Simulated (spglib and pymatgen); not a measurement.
An unreduced description of a crystal follows.

```
CELL_PARAMETERS angstrom
    -10.11980    -5.49119     2.69840
      6.36022    -4.23339    -2.03720
     -0.22399    -5.11521     6.02566
ATOMIC_POSITIONS crystal
  I  0.05007 0.38665 0.52780
  I  0.01103 0.80079 0.74378
  I  0.38091 0.95469 0.78804
  I  0.83409 0.58481 0.37390
  I  0.59689 0.75653 0.94194
  I  0.41995 0.54055 0.57206
  O  0.63286 0.77802 0.13974
  O  0.43729 0.43940 0.09074
  O  0.02551 0.58150 0.76527
  O  0.06087 0.23785 0.35947
  O  0.81630 0.18885 0.74709
  O  0.79812 0.56332 0.17610
  O  0.99407 0.55098 0.27218
  O  0.61376 0.67610 0.53823
  O  0.16856 0.96912 0.42665
  O  0.40547 0.75984 0.55057
  O  0.99369 0.90194 0.22510
  O  0.61468 0.15249 0.56875
  O  0.43691 0.79036 0.04366
  O  0.32265 0.05641 0.65249
  O  0.26242 0.37222 0.88919
  O  0.37011 0.10349 0.95637
  O  0.81722 0.66524 0.77761
  O  0.10833 0.28493 0.66335
  Rb 0.88347 0.17067 0.15792
  Rb 0.54751 0.17067 0.15792
  Zr 0.21549 0.17067 0.15792
```

### Question
Reduce this cell to its standard setting and name the space group.

### Answer
Trigonal, point group -3, Pearson symbol hR27; the primitive cell holds 27 atoms. Sites, in one of the equivalent choices of origin:

Space group R-3, hexagonal axes (No. 148); a = 11.8726 Å, b = 11.8726 Å, c = 11.8256 Å, α = 90.00°, β = 90.00°, γ = 120.00°

```tsv
atom	site	symmetry	x	y	z
Rb	6c	3.	0.0000	0.0000	0.1680
Zr	3b	-3.	0.0000	0.0000	0.5000
I	18f	1	0.0661	0.3481	0.0525
O	18f	1	0.0887	0.2916	0.1899
O	18f	1	0.2678	0.1430	0.0422
O	18f	1	0.1568	0.0448	0.3902
```

Coordinates from mp-560365 of the Materials Project (computed, not measured). Worked out with spglib and pymatgen to 0.01 Å.
